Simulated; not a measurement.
Output of an unnamed-code run (abridged):

```
WARN dft: RAYON_NUM_THREADS=1 ignored (pool sized by the plan → 1); use --threads N
Pseudopotentials: kind: paw
Pseudopotential: Li, paw, valence charge 3
Pseudopotential: Cl, paw, valence charge 7
Crystal: 2 atoms, lattice volume = 34.256 Å³
Basis set: ecut = 420 eV, 645 PW (Γ), exchange–correlation on 50×50×50 points (8 copies of the dense FFT grid, shifted against one another)
Bands: 9, of which v1, the nominal top of the filled ones, is band 5 counted from 1 (4 counted from 0)
Symmetry: 8 space group operations
Space group: I4mm (ITA 107), of the structure as read, at distance tolerance 3.2e-5 Å
k-points: 59 of 512 (time reversal used)
PAW frozen core: Cl, regenerated for the run's functional, and the local potential with it
Initial density: superposition of atomic densities (neutral atoms: chi_scale 0, normalization atom), corrected by the library's trained network
Initial wavefunctions: pseudopotential atomic-orbital guess
Eigensolver: davidson
Functional: x = pbesol(κ = 0.804, μ = 0.12345679012345678), c = pbesol(β = 0.046)
SCF iter   1: F=—  HF=-1267.473541 eV  |F-HF|=—  |Δ(HF+E_count)|=         —  Δρ=3.77e-3  dr2=6.59e-3  ethr=1.77e-3  ⟨swp⟩=6.6  Hψ=3766  notcnv=0
all-band conjugate gradients solve this SCF's bands
preconditioner: auto → none
SCF iter   2: F=—  HF=-1267.470934 eV  |F-HF|=—  |Δ(HF+E_count)|=   2.61e-3  Δρ=1.14e-3  dr2=2.49e-4  ethr=6.59e-5  ⟨swp⟩=2.6  Hψ=1270  notcnv=0
SCF iter   3: F=—  HF=-1267.470863 eV  |F-HF|=—  |Δ(HF+E_count)|=   7.06e-5  Δρ=3.95e-4  dr2=3.15e-5  ethr=2.49e-6  ⟨swp⟩=2.0  Hψ=590  notcnv=0
SCF iter   4: F=—  HF=-1267.470853 eV  |F-HF|=—  |Δ(HF+E_count)|=   1.03e-5  Δρ=3.71e-5  dr2=3.02e-7  ethr=3.15e-7  ⟨swp⟩=2.2  Hψ=634  notcnv=0
iter 5 did not close the SCF: its close was put off for the readings that it lacked (scf_convergence_deferred on its scf_iter line)
SCF iter   5: F=-1267.470853 eV  HF=-1267.470853 eV  |F-HF|=4.35e-9  |Δ(HF+E_count)|=   2.50e-7  Δρ=5.64e-6  dr2=9.76e-9  ethr=3.02e-9  ⟨swp⟩=2.6  Hψ=848  notcnv=0
SCF iter   6: F=-1267.470853 eV  HF=-1267.470853 eV  |F-HF|=4.67e-10  |Δ(HF+E_count)|=   1.52e-9  Δρ=1.50e-6  dr2=3.06e-10  ethr=9.76e-11  ⟨swp⟩=2.0  Hψ=1554  notcnv=0
SCF 1 converged in 6 iterations: F = -1267.470853 eV  dr2 = 3.06e-10
SCF converged after 6 iterations
Free energy (F): -1267.470853 eV
Harris-Foulkes:  -1267.470853 eV  (|F-HF|=4.67e-10)
Internal energy: -1267.470853 eV  (E = F + TS)
E sigma→0 (E₀):  -1267.470853 eV
Fermi energy:    4.625379 eV
--- Per-component energies (eV) ---
  E_band       = -103.656216
  E_kinetic    = 182.871766
  E_local      = -327.440779  (includes V_loc(G=0)·N_el)
  E_nonlocal   = -4.241517
  E_hartree    = 94.995407
  E_xc         = -116.989011
  E_vxc        = -135.690434  (∫ρ·V_xc dr)
  E_paw        = -661.498503  (= ΣΔE_a)
  E_vpaw       = -9.146165  (= ΣTr[D̂ρ^β])
  E_aug_tail   = 0.000098  (compensation charges beyond the density's cutoff)
  E_ewald      = -435.246746
  E_core_change = 0.078432  (= ΣΔE_core)
  E_smearing   = -0.000000  (= −TS)
  E_closure    = -0.000000  (closes the sum)
  Σ components = -1267.470853   (vs F -1267.470853, Δ=0.00e0)
--- Forces (eV/Å), atoms counted from 1 ---
  atom   1  Li     0.00000000     0.00000000    -0.03133965
  atom   2  Cl    -0.00000000     0.00000000     0.03134558
  max |Σ_I F_I| component: 5.93e-6 eV/Å
--- Stress (GPa, compression-positive) ---
       -1.675901       0.000000       0.000000
        0.000000      -1.675901       0.000000
        0.000000       0.000000      -1.579198
  P = ⅓ Tr σ = -1.6437 GPa (-16.437 kbar)
  The stress holds the Pulay correction. Without it, at fixed plane waves, as pw.x and ABINIT print it: P = -1.6464 GPa
--- Band table (eV; the first three rows and the last of 59) ---
  k-point 0: bands = ["-41.3353", "-11.8155", "1.5218", "1.5250", "1.5250", "7.5669", "13.1524", "13.1524", "13.1659"]
  k-point 1: bands = ["-41.3349", "-11.7411", "0.9931", "1.4819", "1.4840", "8.0368", "12.3994", "13.0815", "13.0960"]
  k-point 2: bands = ["-41.3339", "-11.5518", "-0.0608", "1.3881", "1.3904", "8.4904", "12.0055", "12.0107", "12.2230"]
  k-point 58: bands = ["-41.3317", "-11.0163", "-1.3630", "0.4301", "0.4301", "9.1962", "9.5809", "13.6833", "15.4142"]
```

The structure:

```
CELL_PARAMETERS angstrom
      0.00000     2.57771     2.57771
      2.57771     0.00000     2.57771
      2.57771     2.57771     0.00000
ATOMIC_POSITIONS crystal
  Li 0.00970 0.00970 0.99030
  Cl 0.50000 0.50000 0.50000
```

### Question
What input produced this log?

### Answer
Other spellings and defaults could give the same log, and not every line can be read from it. The input that was run (DFT, PBEsol, plane waves, default PAW files made with PBE):

Input for the unnamed code:
```yaml
# LiCl
crystal:
  lattice:
    - [0.000000, 2.577710, 2.577710]
    - [2.577710, 0.000000, 2.577710]
    - [2.577710, 2.577710, 0.000000]
  atoms:
    - { symbol: Li, position: [0.009699, 0.009699, -0.009699] }
    - { symbol: Cl, position: [0.500000, 0.500000, 0.500000] }
basis:
  ecutwfc: 420.0
kpoints:
  mp_grid: { grid: [8, 8, 8] }
hamiltonian:
  xc: pbesol
  pseudopotentials: { kind: paw }
scf:
  occupations: { method: fermi_dirac, width: 0.05 }
output:
  forces: true
  eigenvalues: true
  stress: true
```

The starting cell has typed, rounded lattice constants, without a prior relaxation at this level. Its lattice was rescaled by up to half a per cent. One atom was moved a little off its site on purpose. The unnamed code's pressure includes its estimate of the finite-basis (Pulay) stress.

The unnamed code is an electronic-structure program.
